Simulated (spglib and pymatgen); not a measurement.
```cif
data_K16Se8Sn4Te8
_chemical_formula_sum 'K16 Sn4 Te8 Se8'
_space_group_name_H-M_alt 'Pnma'
_space_group_IT_number 62
_space_group_name_Hall '-P 2ac 2n'
_cell_length_a 15.24579
_cell_length_b 10.83446
_cell_length_c 8.56551
_cell_angle_alpha 90.000
_cell_angle_beta 90.000
_cell_angle_gamma 90.000
loop_
_atom_site_label
_atom_site_type_symbol
_atom_site_symmetry_multiplicity
_atom_site_Wyckoff_symbol
_atom_site_fract_x
_atom_site_fract_y
_atom_site_fract_z
_atom_site_occupancy
K1 K 4 a 0.00000 0.00000 0.00000 1
K2 K 8 d 0.22865 0.03684 0.35509 1
K3 K 4 c 0.43507 0.25000 0.01824 1
Sn1 Sn 4 c 0.16168 0.25000 0.73738 1
Te1 Te 4 c 0.16589 0.25000 0.06404 1
Te2 Te 4 c 0.16483 0.75000 0.12679 1
Se1 Se 8 d 0.08417 0.05504 0.64446 1
```

**Question.** With the formal charges K +1, Sn +4, Te -2, Se -2, give the electrostatic site potentials and the Ewald energy per formula unit.

**Answer.** Ewald energy -135.30 eV per K4Sn(TeSe)2 (-13054 kJ/mol). Potentials: K (4a) -8.32 V, K (8d) -6.48 V, K (4c) -9.01 V, Sn (4c) -27.70 V, Te (4c at 0.166, 0.250, 0.064) 15.82 V, Te (4c at 0.165, 0.750, 0.127) 15.83 V, Se (8d) 16.54 V (zero of potential: the cell average). This is the point-charge term alone, without repulsion, polarisation or covalency.

Structure: Materials Project mp-569427, relaxed with DFT. (spglib and pymatgen; tolerance 0.01 Å.)
